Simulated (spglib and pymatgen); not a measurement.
Yb4(FeB2)3: a form to analyse

```cif
data_B18Fe9Yb12
_chemical_formula_sum 'Yb12 Fe9 B18'
_space_group_name_H-M_alt 'R-3m :H'
_space_group_IT_number 166
_space_group_name_Hall '-R 3 2"'
_cell_length_a 5.53193
_cell_length_b 5.53193
_cell_length_c 22.08912
_cell_angle_alpha 90.000
_cell_angle_beta 90.000
_cell_angle_gamma 120.000
loop_
_atom_site_label
_atom_site_type_symbol
_atom_site_symmetry_multiplicity
_atom_site_Wyckoff_symbol
_atom_site_fract_x
_atom_site_fract_y
_atom_site_fract_z
_atom_site_occupancy
Yb1 Yb 6 c 0.00000 0.00000 0.23714 1
Yb2 Yb 6 c 0.00000 0.00000 0.42559 1
Fe1 Fe 3 a 0.00000 0.00000 0.00000 1
Fe2 Fe 6 c 0.00000 0.00000 0.10582 1
B1 B 18 f 0.00000 0.35393 0.00000 1
```

**Question.** Compute the powder pattern for Cu Kα radiation (λ = 1.54184 Å).

**Answer.** Simulated powder pattern, Cu Kα, λ = 1.54184 Å (kinematic, ideal powder, no thermal factors, no anomalous dispersion; the 30 strongest lines at most, above 1 %, up to 2θ = 90°):

```csv
2θ (°),I/Imax (%),hkl
18.95,8.0,(1 0 -1 1)
24.17,34,(0006)
24.60,8.4,(1 0 -1 4)
27.46,21,(0 1 -1 5)
32.37,100,(1 1 -2 0)
34.02,5.2,(1 0 -1 7)
34.64,5.6,(1 1 -2 3)
36.61,13,(0009)
40.81,69,(1 1 -2 6)
41.07,2.7,(0 2 -2 4)
42.95,7.1,(2 0 -2 5)
49.20,4.1,(0 1 -1 11)
49.52,4.4,(0 0 0 12)
49.66,25,(1 1 -2 9)
53.24,2.4,(2 1 -3 4)
54.79,6.8,(1 2 -3 5)
57.73,22,(3 0 -3 0)
60.41,12,(1 1 -2 12)
63.14,2.4,(0 0 0 15)
63.50,16,(3 0 -3 6)+(0 3 -3 6)
67.76,12,(2 2 -4 0)
69.96,2.9,(1 2 -3 11)
70.33,11,(3 0 -3 9)+(0 3 -3 9)
72.75,11,(1 1 -2 15)
73.09,12,(2 2 -4 6)
74.58,2.7,(3 1 -4 5)
75.87,2.6,(0 1 -1 17)
79.45,6.5,(3 0 -3 12)+(0 3 -3 12)
79.56,6.2,(2 2 -4 9)
88.41,4.2,(2 2 -4 12)
```

Coordinates from mp-1104794 of the Materials Project (computed, not measured). Worked out with spglib and pymatgen to 0.01 Å.
